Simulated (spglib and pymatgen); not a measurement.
The cell below is in an arbitrary setting: basis, origin, orientation and order of atoms are not standard.

```
CELL_PARAMETERS angstrom
      8.35525    -5.05995     8.44292
     -0.91007    10.16224     2.25102
      0.85920    -7.97342     3.20610
ATOMIC_POSITIONS crystal
  Cr 0.49583 0.32450 0.03200
  Cr 0.99583 0.31766 0.02516
  Cr 0.49583 0.81766 0.52516
  Cr 0.99583 0.82450 0.53200
  Ge 0.61148 0.45543 0.40422
  Ge 0.88018 0.18673 0.36682
  Ge 0.11148 0.95543 0.19034
  Ge 0.38018 0.68673 0.15294
  Nd 0.85447 0.71244 0.23548
  Nd 0.63719 0.92972 0.17004
  Nd 0.35447 0.21244 0.38712
  Nd 0.13719 0.42972 0.32168
  O  0.10062 0.20915 0.59392
  O  0.83133 0.73558 0.55527
  O  0.33133 0.23558 0.15989
  O  0.66033 0.90658 0.39727
  O  0.33388 0.73303 0.67878
  O  0.39104 0.43301 0.02736
  O  0.15778 0.90913 0.53098
  O  0.89104 0.41873 0.44896
  O  0.65778 0.40913 0.87838
  O  0.60062 0.70915 0.52980
  O  0.10062 0.72343 0.10820
  O  0.16033 0.40658 0.00189
  O  0.39104 0.91873 0.51308
  O  0.99583 0.27809 0.48559
  O  0.49583 0.77809 0.98559
  O  0.83388 0.23303 0.02618
  O  0.49583 0.36407 0.57157
  O  0.60062 0.22343 0.04408
  O  0.89104 0.93301 0.96324
  O  0.99583 0.86407 0.07157
```

### Question
Reduce this cell to its standard setting and name the space group.

### Answer
Orthorhombic, point group mmm, Pearson symbol oP32; the primitive cell holds 32 atoms. Sites, in one of the equivalent choices of origin:

Space group Pbam (No. 55); a = 7.585 Å, b = 8.637 Å, c = 5.880 Å, α = 90.00°, β = 90.00°, γ = 90.00°

| atom | site | symmetry | x | y | z |
|---|---|---|---|---|---|
| Nd | 4h | ..m | 0.3586 | 0.3258 | 0.5000 |
| Cr | 4f | ..2 | 0.0000 | 0.5000 | 0.2466 |
| Ge | 4g | ..m | 0.1157 | 0.1431 | 0.0000 |
| O | 8i | 1 | 0.1048 | 0.2821 | 0.2429 |
| O | 4g | ..m | 0.3381 | 0.0763 | 0.0000 |
| O | 4h | ..m | 0.3355 | 0.0523 | 0.5000 |
| O | 4e | ..2 | 0.0000 | 0.0000 | 0.2070 |

Structure: Materials Project mp-1210145, relaxed with DFT. By spglib and pymatgen, symprec 0.01 Å.
